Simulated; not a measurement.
**the C face of 3C-SiC(111): modes of surface species**

Aim: bond lengths and vibrational modes of species bound on the C face of 3C-SiC(111).

Method: DFT PBE, scalar-relativistic, plane waves, PAW; PAW set soft_1.

Report form: the programs' logs are mostly left out.

## Step 1: The bulk crystal behind the slab

It takes space group F-43m (No. 216, cubic). Conventional cell: a = 4.370 Å, b = 4.370 Å, c = 4.370 Å, α = 90.00°, β = 90.00°, γ = 90.00°. Nearest to C lie 4 Si at 1.89 Å. Si has 4 C at 1.89 Å nearest. Farther neighbours are not listed.

## Step 2: Relaxation of the host

The host crystal is relaxed at the same level, and its volume sets the scale of the cells that follow.

input.yaml

```yaml
crystal:
  lattice:
    - [0.0, 2.185, 2.185]
    - [2.185, 0.0, 2.185]
    - [2.185, 2.185, 0.0]
  atoms:
    - { symbol: C, position: [0.0, 0.0, 0.0] }
    - { symbol: Si, position: [0.25, 0.25, 0.25] }
kpoints:
  mp_grid: { grid: [12, 12, 12] }
hamiltonian:
  xc: pbe
  pseudopotentials: { kind: paw, paw: { folder: soft_1 } }
scf:
  occupations: { method: gaussian, width: 0.02 }
output:
  forces: true
  stress: true
  eigenvalues: true
relax:
  adjacent_minimum: "off"
  f_tol: 0.002
  max_steps: 60
  cell: { stress_tol: 0.02 }
```

Started as:

```console
dft run input.yaml --threads 8 --pin off --max-ram 20480MiB --backend cpu --events-out ev --progress --plain --runs-dir out
```

It took 2.3 s on 8 threads of Arm Neoverse N1, shared host; peak memory 0.3 GiB; 13 s of CPU time.

The steps of the relaxation:

```csv
step,energy less that of the first step (eV),largest force component (eV/Å),pressure (GPa),volume (Å³)
1,0.0000,0.0000,1.44,20.86
2,-0.0004,0.0000,0.67,20.94
3,-0.0005,0.0000,0.01,21.00
4*,-0.0006,0.0000,0.02,21.00
```

Relaxation steps marked * repeat the geometry before them on a plane-wave basis chosen anew for their cell, so energy and pressure can jump there.

Forces are held to the 24 operations that the run works with; a distortion that breaks them can't arise in this run.

```
conventional cell, symmetrised  before  after  change
                         a (Å)   4.370  4.380  +0.2 %
                         b (Å)   4.370  4.380  +0.2 %
                         c (Å)   4.370  4.380  +0.2 %
              volume (Å³/atom)   10.43  10.50  +0.7 %
```

The relaxed structure:

```xyz
2
Lattice="0.0000 2.1898 2.1898 2.1898 0.0000 2.1898 2.1898 2.1898 0.0000" Properties=species:S:1:pos:R:3 pbc="T T T"
C     0.0000    0.0000    0.0000
Si    1.0949    1.0949    1.0949
```

Numbers from this step:

```yaml
pressure: 0.01706 GPa
gap_on_the_k_mesh: 1.373 eV
volume_per_atom: 10.50 Å³
```

The forces vanish by symmetry.

## Step 3: Letting the atoms settle: H

The slab carries H. Its plane takes the lattice constant of the bulk relaxed at this level. The lowest layers and the H atoms that close the back face are held, and the other atoms relax. The program lengthens the typed cell of 28.3 Å along the normal to 50.4 Å, as its cut-off of the electrostatics needs, and moves no atom.

System of this step: H on the C face of 3C-SiC(111). The cell holds 12 atoms: 5 Si, 5 C and 2 H. Cell: a = 3.097 Å, b = 3.097 Å, c = 50.404 Å, α = 90.0°, β = 90.0°, γ = 120.0°. It derives from SiC. Vacuum lies along c.

input.yaml

```yaml
crystal:
  lattice:
    - [3.0968445599, 0.0, 0.0]
    - [-1.54842228, 2.6819456003, 0.0]
    - [0.0, 0.0, 28.334916069]
  atoms:
    - { symbol: Si, position: [0.0, 0.0, 0.317973] }
    - { symbol: C, position: [0.333333, 0.666667, 0.340283] }
    - { symbol: Si, position: [0.333333, 0.666667, 0.407211] }
    - { symbol: C, position: [0.666667, 0.333333, 0.429521] }
    - { symbol: Si, position: [0.666667, 0.333333, 0.49645] }
    - { symbol: C, position: [0.0, 0.0, 0.518759] }
    - { symbol: Si, position: [0.0, 0.0, 0.585688] }
    - { symbol: C, position: [0.333333, 0.666667, 0.607998] }
    - { symbol: Si, position: [0.333333, 0.666667, 0.674926] }
    - { symbol: C, position: [0.666667, 0.333333, 0.697236] }
    - { symbol: H, position: [0.0, 0.0, 0.265272] }
    - { symbol: H, position: [0.666667, 0.333333, 0.734728] }
  periodic: [true, true, false]
kpoints:
  mp_grid: { grid: [10, 10, 1] }
hamiltonian:
  xc: pbe
  pseudopotentials: { kind: paw, paw: { folder: soft_1 } }
scf:
  occupations: { method: gaussian, width: 0.03 }
output:
  forces: true
  eigenvalues: true
relax:
  adjacent_minimum: "off"
  f_tol: 0.003
  max_steps: 120
  constraints: [{ sites: [0, 1, 10] }]
```

Elapsed: 40 s, on 8 threads; peak memory 1 GiB; 5 min of CPU time.

Relaxation path:

| step | energy less that of the first step (eV) | largest force component (eV/Å) |
| --- | --- | --- |
| 1 | 0.0000 | 1.9851 |
| 2 | -0.0355 | 0.5844 |
| 3 | -0.0396 | 0.0437 |
| 4 | -0.0393 | 0.1081 |
| 5 | -0.0397 | 0.0042 |
| 6 | -0.0397 | 0.0011 |

Relaxation step 4 was tried and not accepted.

The run keeps the 6 symmetry operations that it works with, so distortions that break them were not tested.

The atoms that moved most (Å):

| atom | dx | dy | dz | length |
| --- | --- | --- | --- | --- |
| C10 | 0.000 | 0.000 | -0.038 | 0.038 |
| H12 | 0.000 | 0.000 | 0.006 | 0.006 |

The largest force component left on a free atom is 1.1 meV/Å.

## Step 4: Modes of the chosen sites: H

Only 7 sites are displaced (3 Si, 3 C and 1 H), with their periodic images, and all others stay at rest. This gives the modes that are localised on these sites for less work than the whole matrix.

input.yaml

```yaml
crystal:
  lattice:
    - [3.0968442942, 0.0, 0.0]
    - [-1.5484221471, 2.6819458304, 0.0]
    - [0.0, 0.0, 50.4039927162]
  atoms:
    - { symbol: Si, position: [0.0, 0.0, 0.1787504874] }
    - { symbol: C, position: [0.3333333333, 0.6666666667, 0.1912921919] }
    - { symbol: Si, position: [0.3333333333, 0.6666666667, 0.2288786824] }
    - { symbol: C, position: [0.6666666667, 0.3333333333, 0.2414123895] }
    - { symbol: Si, position: [0.6666666667, 0.3333333333, 0.2790374379] }
    - { symbol: C, position: [0.0, 0.0, 0.291584053] }
    - { symbol: Si, position: [0.0, 0.0, 0.3292015906] }
    - { symbol: C, position: [0.3333333333, 0.6666666667, 0.341769539] }
    - { symbol: Si, position: [0.3333333333, 0.6666666667, 0.3793727898] }
    - { symbol: C, position: [0.6666666667, 0.3333333333, 0.3912016429] }
    - { symbol: H, position: [0.0, 0.0, 0.1491242945] }
    - { symbol: H, position: [0.6666666667, 0.3333333333, 0.4131448865] }
  periodic: [true, true, false]
kpoints:
  mp_grid: { grid: [10, 10, 1] }
hamiltonian:
  xc: pbe
  pseudopotentials: { kind: paw, paw: { folder: soft_1 } }
scf:
  occupations: { method: gaussian, width: 0.03 }
output:
  eigenvalues: true
phonons:
  method: fd
  supercell: [1, 1, 1]
  displaced_sites: [4, 5, 6, 7, 8, 9, 11]
  rigid_motions: translations
```

It took 2.1 min on 8 threads; peak memory 1.2 GiB; 16 min of CPU time.

The other atoms of the cell are at rest; shares are of the kinetic energy, a minus sign marks an imaginary mode, and where like sites share a mode the one named is one choice of several. Modes of the displaced sites:

```csv
mode,frequency (cm⁻¹),share of Si (%),share of C (%),share of H (%),site with the largest share,its share (%)
1,65.9,68,31,1,Si9,37
2,65.9,68,31,1,Si9,37
3,128.7,64,35,1,Si9,39
4,173.4,71,29,1,Si5,38
5,173.4,71,29,1,Si5,38
6,237.7,74,26,0,Si7,39
7,237.7,74,26,0,Si7,39
8,369.8,69,30,1,Si5,29
9,551.7,86,13,0,Si5,52
10,740.5,28,40,32,C10,39
11,740.5,28,40,32,C10,39
12,746.5,30,66,4,C10,49
13,752.0,26,74,0,C8,48
14,752.0,26,74,0,C8,48
15,765.1,28,71,0,C6,48
16,765.1,28,71,0,C6,48
17,874.9,22,78,0,C6,50
18,893.8,6,29,65,H12,65
19,893.8,6,29,65,H12,65
20,930.8,29,71,0,C8,43
21,2948.9,0,7,93,H12,93
```

The same force constants with another mass on the added atoms, against the natural mean mass; listed are the real modes with at least half of their motion on these atoms, followed through small steps of mass, less those that pass through avoided crossings, where the squared overlap of new and old mass-weighted patterns is under 0.8. Modes after a change of mass:

```
substitution  mode  frequency (cm⁻¹)  after (cm⁻¹)  ratio
     D for H    21            2948.9        2163.0  1.363
```

The highest mode of the block lies at 2948.9 cm⁻¹; the acoustic sum rule moved it by 0.0 cm⁻¹.

## Step 5: Letting the atoms settle: OH

The slab carries OH. Its plane takes the lattice constant of the bulk relaxed at this level. The lowest layers and the H atoms that close the back face are held, and the other atoms relax. The program lengthens the typed cell of 29.1 Å along the normal to 51.9 Å, as its cut-off of the electrostatics needs, and moves no atom.

System of this step: OH on the C face of 3C-SiC(111). The cell holds 13 atoms: 5 Si, 5 C, 2 H and 1 O. Cell: a = 3.097 Å, b = 3.097 Å, c = 51.867 Å, α = 90.0°, β = 90.0°, γ = 120.0°. It derives from SiC. Vacuum lies along c.

input.yaml

```yaml
crystal:
  lattice:
    - [3.0968445599, 0.0, 0.0]
    - [-1.54842228, 2.6819456003, 0.0]
    - [0.0, 0.0, 29.0665188627]
  atoms:
    - { symbol: Si, position: [0.0, 0.0, 0.30997] }
    - { symbol: C, position: [0.333333, 0.666667, 0.331718] }
    - { symbol: Si, position: [0.333333, 0.666667, 0.396962] }
    - { symbol: C, position: [0.666667, 0.333333, 0.41871] }
    - { symbol: Si, position: [0.666667, 0.333333, 0.483954] }
    - { symbol: C, position: [0.0, 0.0, 0.505702] }
    - { symbol: Si, position: [0.0, 0.0, 0.570946] }
    - { symbol: C, position: [0.333333, 0.666667, 0.592694] }
    - { symbol: Si, position: [0.333333, 0.666667, 0.657938] }
    - { symbol: C, position: [0.666667, 0.333333, 0.679687] }
    - { symbol: H, position: [0.0, 0.0, 0.258595] }
    - { symbol: O, position: [0.666667, 0.333333, 0.727613] }
    - { symbol: H, position: [0.951451, 0.333333, 0.741405] }
  periodic: [true, true, false]
kpoints:
  mp_grid: { grid: [10, 10, 1] }
hamiltonian:
  xc: pbe
  pseudopotentials: { kind: paw, paw: { folder: soft_1 } }
scf:
  occupations: { method: gaussian, width: 0.03 }
output:
  forces: true
  eigenvalues: true
relax:
  adjacent_minimum: "off"
  f_tol: 0.003
  max_steps: 120
  constraints: [{ sites: [0, 1, 10] }]
```

Elapsed: 4.3 min, on 8 threads; peak memory 1.4 GiB; 34 min of CPU time.

The steps of the relaxation:

| step | energy less that of the first step (eV) | largest force component (eV/Å) |
| --- | --- | --- |
| 1 | 0.0000 | 2.7022 |
| 2 | -0.1055 | 1.0153 |
| 3 | -0.1391 | 0.4584 |
| 4 | -0.1539 | 0.4703 |
| 5 | -0.1475 | 0.6718 |
| 6 | -0.1584 | 0.0684 |
| 7 | -0.1596 | 0.0234 |
| 8 | -0.1598 | 0.0017 |
| 9 | -0.1598 | 0.0017 |
| 10 | -0.1598 | 0.0015 |

Relaxation step 5 was tried and not accepted.

The atoms that moved most (Å):

```
atom      dx      dy      dz  length
 H13  -0.191  -0.399   0.033   0.443
 O12  -0.100   0.058   0.084   0.143
 C10  -0.019   0.012   0.008   0.024
 Si9  -0.020   0.012  -0.003   0.024
```

The largest force component left on a free atom is 1.5 meV/Å.

## Step 6: Force constants among chosen sites: OH

Only 7 sites are displaced (3 C, 2 Si, 1 O and 1 H), with their periodic images, and all others stay at rest. This gives the modes that are localised on these sites for less work than the whole matrix.

input.yaml

```yaml
crystal:
  lattice:
    - [3.0968445599, 0.0, 0.0]
    - [-1.54842228, 2.6819456003, 0.0]
    - [0.0, 0.0, 51.8672119442]
  atoms:
    - { symbol: Si, position: [0.0, 0.0, 0.1737079846] }
    - { symbol: C, position: [0.333333, 0.666667, 0.1858956197] }
    - { symbol: Si, position: [0.3333818464, 0.6667365616, 0.2224210116] }
    - { symbol: C, position: [0.6667279356, 0.3334207277, 0.234600605] }
    - { symbol: Si, position: [0.6667204954, 0.3334977841, 0.2711631586] }
    - { symbol: C, position: [6.2006e-05, 0.0001841025, 0.2833616656] }
    - { symbol: Si, position: [5.3453e-05, 0.0002491968, 0.319923087] }
    - { symbol: C, position: [0.3334093408, 0.6669132781, 0.3320714254] }
    - { symbol: Si, position: [0.3291330435, 0.6712629958, 0.3686605786] }
    - { symbol: C, position: [0.6626187386, 0.3377984802, 0.3810587092] }
    - { symbol: H, position: [0.0, 0.0, 0.1449173025] }
    - { symbol: O, position: [0.6453316941, 0.3551231448, 0.4093731101] }
    - { symbol: H, position: [0.8155529392, 0.1847081729, 0.4161282579] }
  periodic: [true, true, false]
kpoints:
  mp_grid: { grid: [10, 10, 1] }
hamiltonian:
  xc: pbe
  pseudopotentials: { kind: paw, paw: { folder: soft_1 } }
scf:
  occupations: { method: gaussian, width: 0.03 }
output:
  eigenvalues: true
phonons:
  method: fd
  supercell: [1, 1, 1]
  displaced_sites: [5, 6, 7, 8, 9, 11, 12]
  rigid_motions: translations
```

Elapsed: 12 min, on 8 threads; peak memory 1.6 GiB.

The other atoms of the cell are at rest; shares are of the kinetic energy, a minus sign marks an imaginary mode, and where like sites share a mode the one named is one choice of several. Modes of the displaced sites:

```
mode  frequency (cm⁻¹)  share of C (%)  share of Si (%)  share of O (%)  share of H (%)  site with the largest share  its share (%)
   1              72.4              24               50              24               2                          Si9             39
   2              73.7              24               50              25               2                          Si9             38
   3             138.1              28               46              24               1                          Si9             35
   4             162.7               6               21              72               0                          O12             72
   5             188.4              28               67               2               2                          Si7             59
   6             191.1              20               50              27               3                          Si7             50
   7             214.2              15               41              38               6                          O12             38
   8             357.7               1                2               1              96                          H13             96
   9             403.5              26               57              16               1                          Si7             56
  10             626.0              19               57              24               1                          Si9             47
  11             655.6             100                0               0               0                           C6             99
  12             655.7             100                0               0               0                           C6             99
  13             746.8              70               30               0               0                           C8             53
  14             748.2              70               29               0               1                           C8             51
  15             791.1              68               29               0               3                          C10             47
  16             799.1              70               30               0               0                          C10             52
  17             832.0              87               12               1               0                           C6             66
  18             907.5              72               27               2               0                           C8             54
  19             961.1              66                2              32               0                          C10             66
  20            1346.3               6                0               5              89                          H13             89
  21            3556.4               0                0               6              94                          H13             94
```

The same force constants with another mass on the added atoms, against the natural mean mass; listed are the real modes with at least half of their motion on these atoms, followed through small steps of mass, less those that pass through avoided crossings, where the squared overlap of new and old mass-weighted patterns is under 0.8. Modes after a change of mass:

```
substitution  mode  frequency (cm⁻¹)  after (cm⁻¹)  ratio
         18O     4             162.7         156.0  1.043
     D for H     8             357.7         259.7  1.378
     D for H    20            1346.3        1015.3  1.326
     D for H    21            3556.4        2591.0  1.373
```

The highest mode of the block lies at 3556.4 cm⁻¹; the acoustic sum rule moved it by 0.0 cm⁻¹.

## Step 7: Letting the atoms settle: CH3

The slab carries CH3. Its plane takes the lattice constant of the bulk relaxed at this level. The lowest layers and the H atoms that close the back face are held, and the other atoms relax. The program lengthens the typed cell of 29.2 Å along the normal to 52.0 Å, as its cut-off of the electrostatics needs, and moves no atom.

System of this step: CH3 on the C face of 3C-SiC(111). The cell holds 15 atoms: 5 Si, 6 C and 4 H. Cell: a = 3.097 Å, b = 3.097 Å, c = 52.048 Å, α = 90.0°, β = 90.0°, γ = 120.0°. It derives from SiC. Vacuum lies along c.

input.yaml

```yaml
crystal:
  lattice:
    - [3.0968445599, 0.0, 0.0]
    - [-1.54842228, 2.6819456003, 0.0]
    - [0.0, 0.0, 29.1567164674]
  atoms:
    - { symbol: Si, position: [0.0, 0.0, 0.309011] }
    - { symbol: C, position: [0.333333, 0.666667, 0.330692] }
    - { symbol: Si, position: [0.333333, 0.666667, 0.395734] }
    - { symbol: C, position: [0.666667, 0.333333, 0.417415] }
    - { symbol: Si, position: [0.666667, 0.333333, 0.482457] }
    - { symbol: C, position: [0.0, 0.0, 0.504138] }
    - { symbol: Si, position: [0.0, 0.0, 0.56918] }
    - { symbol: C, position: [0.333333, 0.666667, 0.590861] }
    - { symbol: Si, position: [0.333333, 0.666667, 0.655903] }
    - { symbol: C, position: [0.666667, 0.333333, 0.677584] }
    - { symbol: H, position: [0.0, 0.0, 0.257795] }
    - { symbol: C, position: [0.666667, 0.333333, 0.729143] }
    - { symbol: H, position: [0.051453, 0.517861, 0.742205] }
    - { symbol: H, position: [0.482137, 0.53359, 0.742205] }
    - { symbol: H, position: [0.466412, 0.948547, 0.742205] }
  periodic: [true, true, false]
kpoints:
  mp_grid: { grid: [10, 10, 1] }
hamiltonian:
  xc: pbe
  pseudopotentials: { kind: paw, paw: { folder: soft_1 } }
scf:
  occupations: { method: gaussian, width: 0.03 }
output:
  forces: true
  eigenvalues: true
relax:
  adjacent_minimum: "off"
  f_tol: 0.003
  max_steps: 120
  constraints: [{ sites: [0, 1, 10] }]
```

Wall time 89 s (8 threads); peak memory 1.2 GiB; 11 min of CPU time.

(Part 1 of 2 ends here.)

[Logs are printed without paths, hosts, clocks, repeated set-up lines and the standing remarks that a program may print on its own settings, such as how far it seeks lower states.]

[Hosts, paths, dates, database ids (printed as entryN), source tags and the programs' standing remarks are cut or masked in the printed files.]
